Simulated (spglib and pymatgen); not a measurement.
**Gd₃CuSiS₇: one structure**

Space group P6₃ (No. 173); a = 10.004 Å, b = 10.004 Å, c = 5.725 Å, α = 90.00°, β = 90.00°, γ = 120.00°

| atom | site | symmetry | x | y | z |
|---|---|---|---|---|---|
| Gd | 6c | 1 | 0.3570 | 0.1265 | 0.2501 |
| Si | 2b | 3.. | 0.3333 | 0.6667 | 0.1628 |
| Cu | 2a | 3.. | 0.0000 | 0.0000 | 0.2860 |
| S | 2b | 3.. | 0.6667 | 0.3333 | 0.0315 |
| S | 6c | 1 | 0.1087 | 0.5235 | 0.0157 |
| S | 6c | 1 | 0.1650 | 0.2557 | 0.2694 |

Q: Compute the powder pattern for Mo Kα radiation (λ = 0.71073 Å).

A: Simulated powder pattern, Mo Kα, λ = 0.71073 Å (kinematic, ideal powder, no thermal factors, no anomalous dispersion; the 30 strongest lines at most, above 1 %, up to 2θ = 45°):

```json
[
 {"2θ (°)": "4.70", "d (Å)": "8.664", "I/Imax (%)": "25", "hkl": "(1 0 -1 0)"},
 {"2θ (°)": "8.53", "d (Å)": "4.776", "I/Imax (%)": "30", "hkl": "(1 0 -1 1)"},
 {"2θ (°)": "9.41", "d (Å)": "4.332", "I/Imax (%)": "16", "hkl": "(2 0 -2 0)"},
 {"2θ (°)": "10.83", "d (Å)": "3.767", "I/Imax (%)": "39", "hkl": "(1 1 -2 1)"},
 {"2θ (°)": "11.81", "d (Å)": "3.454", "I/Imax (%)": "100", "hkl": "(2 0 -2 1)"},
 {"2θ (°)": "12.46", "d (Å)": "3.275", "I/Imax (%)": "39", "hkl": "(2 1 -3 0)+(1 2 -3 0)"},
 {"2θ (°)": "14.26", "d (Å)": "2.862", "I/Imax (%)": "31", "hkl": "(0002)"},
 {"2θ (°)": "15.03", "d (Å)": "2.718", "I/Imax (%)": "24", "hkl": "(1 0 -1 2)"},
 {"2θ (°)": "15.84", "d (Å)": "2.578", "I/Imax (%)": "20", "hkl": "(3 0 -3 1)"},
 {"2θ (°)": "16.34", "d (Å)": "2.501", "I/Imax (%)": "44", "hkl": "(2 2 -4 0)"},
 {"2θ (°)": "16.45", "d (Å)": "2.484", "I/Imax (%)": "9.0", "hkl": "(1 1 -2 2)"},
 {"2θ (°)": "17.01", "d (Å)": "2.403", "I/Imax (%)": "54", "hkl": "(3 1 -4 0)+(1 3 -4 0)"},
 {"2θ (°)": "17.12", "d (Å)": "2.388", "I/Imax (%)": "19", "hkl": "(2 0 -2 2)"},
 {"2θ (°)": "18.46", "d (Å)": "2.216", "I/Imax (%)": "52", "hkl": "(1 3 -4 1)+(3 1 -4 1)"},
 {"2θ (°)": "18.98", "d (Å)": "2.155", "I/Imax (%)": "54", "hkl": "(2 1 -3 2)+(1 2 -3 2)"},
 {"2θ (°)": "21.75", "d (Å)": "1.883", "I/Imax (%)": "27", "hkl": "(2 2 -4 2)"},
 {"2θ (°)": "21.82", "d (Å)": "1.878", "I/Imax (%)": "13", "hkl": "(2 3 -5 1)+(3 2 -5 1)"},
 {"2θ (°)": "22.27", "d (Å)": "1.840", "I/Imax (%)": "33", "hkl": "(3 1 -4 2)+(1 3 -4 2)"},
 {"2θ (°)": "22.83", "d (Å)": "1.795", "I/Imax (%)": "29", "hkl": "(4 1 -5 1)+(1 4 -5 1)"},
 {"2θ (°)": "23.48", "d (Å)": "1.746", "I/Imax (%)": "18", "hkl": "(2 0 -2 3)"},
 {"2θ (°)": "25.65", "d (Å)": "1.601", "I/Imax (%)": "17", "hkl": "(3 3 -6 1)"},
 {"2θ (°)": "26.40", "d (Å)": "1.556", "I/Imax (%)": "14", "hkl": "(1 5 -6 0)+(5 1 -6 0)"},
 {"2θ (°)": "27.51", "d (Å)": "1.494", "I/Imax (%)": "18", "hkl": "(1 3 -4 3)+(3 1 -4 3)"},
 {"2θ (°)": "30.13", "d (Å)": "1.367", "I/Imax (%)": "26", "hkl": "(1 5 -6 2)+(5 1 -6 2)"},
 {"2θ (°)": "30.69", "d (Å)": "1.343", "I/Imax (%)": "12", "hkl": "(4 1 -5 3)+(1 4 -5 3)"},
 {"2θ (°)": "32.05", "d (Å)": "1.287", "I/Imax (%)": "15", "hkl": "(6 1 -7 1)+(1 6 -7 1)"},
 {"2θ (°)": "32.36", "d (Å)": "1.275", "I/Imax (%)": "9.1", "hkl": "(4 3 -7 2)+(3 4 -7 2)"},
 {"2θ (°)": "33.08", "d (Å)": "1.248", "I/Imax (%)": "10", "hkl": "(5 2 -7 2)+(2 5 -7 2)"},
 {"2θ (°)": "33.60", "d (Å)": "1.230", "I/Imax (%)": "15", "hkl": "(3 1 -4 4)+(1 3 -4 4)"},
 {"2θ (°)": "34.16", "d (Å)": "1.210", "I/Imax (%)": "12", "hkl": "(3 5 -8 1)+(7 0 -7 1)"}
]
```

The structure is the DFT-relaxed one (GGA, GGA+U or r2SCAN) of Materials Project entry mp-1191406. Worked out with spglib and pymatgen to 0.01 Å.
